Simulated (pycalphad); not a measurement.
## Phase fractions of Ta-26.35Ti (at.%)

All values are pycalphad results on the COST 507 light-alloy database (1999) (1 atm), not direct measurements. The database dates from 1999; later assessments differ in places, in temperatures and in the compounds included. Amounts are mole fractions of atoms. Diffusion is slow at the low end, where real alloys seldom reach equilibrium.

```json
[
 {"T (°C)": "2627", "LIQUID": "1.000", "BCC_A2": "-", "HCP_A3": "-"},
 {"T (°C)": "2477", "LIQUID": "0.457", "BCC_A2": "0.543", "HCP_A3": "-"},
 {"T (°C)": "2327", "LIQUID": "-", "BCC_A2": "1.000", "HCP_A3": "-"},
 {"T (°C)": "452", "LIQUID": "-", "BCC_A2": "0.937", "HCP_A3": "0.063"},
 {"T (°C)": "302", "LIQUID": "-", "BCC_A2": "0.808", "HCP_A3": "0.192"}
]
```

BCC_A2 is bcc; HCP_A3 is hcp.
